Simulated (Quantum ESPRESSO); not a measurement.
# A self-consistent single point of ZnF2 (P4_2/mnm, 6 atoms in the cell) with Quantum ESPRESSO

Method of the run: PBE, PseudoDojo standard norm-conserving (PBE) pseudopotentials (plane waves; Quantum ESPRESSO).

Input as run:

```fortran
&control
   calculation = 'scf'
   prefix = 'pwscf'
   outdir = './out'
   pseudo_dir = './'
   tprnfor = .true.
   tstress = .true.
/
&system
   ibrav = 0
   nat = 6
   ntyp = 2
   ecutwfc = 85
   occupations = 'smearing'
   smearing = 'fd'
   degauss = 0.000734986
/
&electrons
   conv_thr = 1e-10
   mixing_beta = 0.3
/
ATOMIC_SPECIES
Zn    65.3800  Zn.upf
F     18.9984  F.upf
ATOMIC_POSITIONS crystal
Zn    0.00000000    0.00000000    0.00000000
Zn    0.50000000    0.50000000    0.50000000
F     0.30300000    0.30300000    0.00000000
F     0.80300000    0.19700000    0.50000000
F     0.19700000    0.80300000    0.50000000
F     0.69700000    0.69700000    0.00000000
K_POINTS automatic
5 5 7  0 0 0
CELL_PARAMETERS angstrom
   4.70000000     0.00000000     0.00000000
   0.00000000     4.70000000     0.00000000
   0.00000000     0.00000000     3.13000000
```

Output, abridged:

```
     Message from routine setup:
     using ibrav=0 with symmetry is DISCOURAGED, use correct ibrav instead
     G-vector sticks info
     --------------------
     sticks:   dense  smooth     PW     G-vecs:    dense   smooth      PW
     Sum        2129    2129    593                49451    49451    7443

     bravais-lattice index     =            0
     lattice parameter (alat)  =       8.8817  a.u.
     unit-cell volume          =     466.5913 (a.u.)^3
     number of atoms/cell      =            6
     number of atomic types    =            2
     number of electrons       =        68.00
     number of Kohn-Sham states=           41
     kinetic-energy cutoff     =      85.0000  Ry
     charge density cutoff     =     340.0000  Ry
     scf convergence threshold =      1.0E-10
     mixing beta               =       0.3000
     number of iterations used =            8  plain     mixing
     Exchange-correlation= PBE
                           (   1   4   3   4   0   0   0)

     crystal axes: (cart. coord. in units of alat)
               a(1) = (   1.000000   0.000000   0.000000 )
               a(2) = (   0.000000   1.000000   0.000000 )
               a(3) = (   0.000000   0.000000   0.665957 )

     reciprocal axes: (cart. coord. in units 2 pi/alat)
               b(1) = (  1.000000  0.000000  0.000000 )
               b(2) = (  0.000000  1.000000  0.000000 )
               b(3) = (  0.000000  0.000000  1.501597 )

     ./Zn.upf
     Pseudo is Norm-conserving + core correction, Zval = 20.0
     Using radial grid of 1326 points,  6 beta functions with:

     ./F.upf
     Pseudo is Norm-conserving + core correction, Zval =  7.0
     Using radial grid of  832 points,  5 beta functions with:

     atomic species   valence    mass     pseudopotential
     Zn               20.00    65.38000     Zn( 1.00)
     F                 7.00    18.99840     F ( 1.00)

     16 Sym. Ops., with inversion, found ( 8 have fractional translation)

   Cartesian axes

     site n.     atom                  positions (alat units)
         1        Zn     tau(   1) = (   0.0000000   0.0000000   0.0000000  )
         2        Zn     tau(   2) = (   0.5000000   0.5000000   0.3329787  )
         3        F      tau(   3) = (   0.3030000   0.3030000   0.0000000  )
         4        F      tau(   4) = (   0.8030000   0.1970000   0.3329787  )
         5        F      tau(   5) = (   0.1970000   0.8030000   0.3329787  )
         6        F      tau(   6) = (   0.6970000   0.6970000   0.0000000  )

     number of k points=    24  Fermi-Dirac smearing, width (Ry)=  0.0007
                       cart. coord. in units 2pi/alat
        k(    1) = (   0.0000000   0.0000000   0.0000000), wk =   0.0114286
        k(    2) = (   0.0000000   0.0000000   0.2145139), wk =   0.0228571
        k(    3) = (   0.0000000   0.0000000   0.4290278), wk =   0.0228571
   [... 21 lines left out ...]

     Dense  grid:    49451 G-vectors     FFT dimensions: (  54,  54,  36)

     Initial potential from superposition of free atoms

     starting charge      67.9997, renormalised to      68.0000

     Self-consistent Calculation

     iteration #  1     ecut=    85.00 Ry     beta= 0.30
     Davidson diagonalization with overlap
     ethr =  1.00E-02,  avg # of iterations =  5.5

     Threshold (ethr) on eigenvalues was too large:
     Diagonalizing with lowered threshold

     Davidson diagonalization with overlap
     ethr =  9.10E-04,  avg # of iterations =  1.1

     total energy              =   -1033.68278518 Ry
     estimated scf accuracy    <       0.61432562 Ry

     iteration #  2     ecut=    85.00 Ry     beta= 0.30
     Davidson diagonalization with overlap
     ethr =  9.03E-04,  avg # of iterations =  2.3

     total energy              =   -1033.73673327 Ry
     estimated scf accuracy    <       0.05832926 Ry

     iteration #  3     ecut=    85.00 Ry     beta= 0.30
     Davidson diagonalization with overlap
     ethr =  8.58E-05,  avg # of iterations =  3.5

     total energy              =   -1033.74126753 Ry
     estimated scf accuracy    <       0.01265972 Ry

   [... 9 blocks of this kind left out ...]

     iteration # 13     ecut=    85.00 Ry     beta= 0.30
     Davidson diagonalization with overlap
     ethr =  3.20E-13,  avg # of iterations =  2.0

     total energy              =   -1033.74219652 Ry
     estimated scf accuracy    <          1.2E-10 Ry

     iteration # 14     ecut=    85.00 Ry     beta= 0.30
     Davidson diagonalization with overlap
     ethr =  1.71E-13,  avg # of iterations =  2.0

     End of self-consistent calculation

          k = 0.0000 0.0000 0.0000 (  6177 PWs)   bands (ev):

  -116.6223-116.6223 -70.8238 -70.8238 -70.8092 -70.8091 -70.7978 -70.7978
   -16.2750 -15.4974 -15.4974 -15.4590  -0.7051   0.0950   0.8719   0.8719
     0.9510   2.1551   2.1551   2.2798   2.2986   2.3493   2.3733   2.3733
     2.4380   2.8725   3.4856   3.8080   4.0080   4.0080   4.3759   5.0996
     5.0996   5.4259   9.1445  14.9806  15.2942  15.2942  19.0944  19.1604
    20.5206

          k = 0.0000 0.0000 0.2145 (  6169 PWs)   bands (ev):

  -116.6223-116.6222 -70.8237 -70.8237 -70.8097 -70.8096 -70.7978 -70.7978
   -16.2078 -15.4887 -15.4887 -15.4679  -0.5430   0.1619   0.8413   0.8413
     1.0659   1.7460   2.1583   2.2364   2.2364   2.3488   2.3488   2.3489
     2.4317   3.1291   3.2704   3.7919   4.0176   4.0176   4.2839   4.8624
     4.8624   5.2739   9.8287  15.0826  15.8383  15.8383  19.0067  19.1760
    19.9381

   [... 22 blocks of this kind left out ...]

     the Fermi energy is     8.5935 ev

!    total energy              =   -1033.74219652 Ry
     estimated scf accuracy    <          2.4E-11 Ry
     smearing contrib. (-TS)   =       0.00000000 Ry
     internal energy E=F+TS    =   -1033.74219652 Ry

     The total energy is F=E-TS. E is the sum of the following terms:
     one-electron contribution =    -731.15277531 Ry
     hartree contribution      =     392.46856557 Ry
     xc contribution           =    -134.55686600 Ry
     ewald contribution        =    -560.50112078 Ry

     convergence has been achieved in  14 iterations

     Forces acting on atoms (cartesian axes, Ry/au):

     atom    1 type  1   force =     0.00000000    0.00000000    0.00000000
     atom    2 type  1   force =     0.00000000    0.00000000    0.00000000
     atom    3 type  2   force =    -0.00025293   -0.00025293    0.00000000
     atom    4 type  2   force =    -0.00025293    0.00025293   -0.00000000
     atom    5 type  2   force =     0.00025293   -0.00025293   -0.00000000
     atom    6 type  2   force =     0.00025293    0.00025293    0.00000000

     Total force =     0.000715     Total SCF correction =     0.000001

          total   stress  (Ry/bohr**3)                   (kbar)     P=       56.85
   0.00037239   0.00000000   0.00000000           54.78        0.00        0.00
   0.00000000   0.00037239   0.00000000            0.00       54.78        0.00
   0.00000000   0.00000000   0.00041469            0.00        0.00       61.00

   JOB DONE.
```

The run converged in 14 iterations.

The starting cell has typed, rounded lattice constants, without a prior relaxation at this level. With a pressure of about 6 GPa the cell is away from its equilibrium volume at this level.

Cost on one core of a shared machine: roughly 2 min.
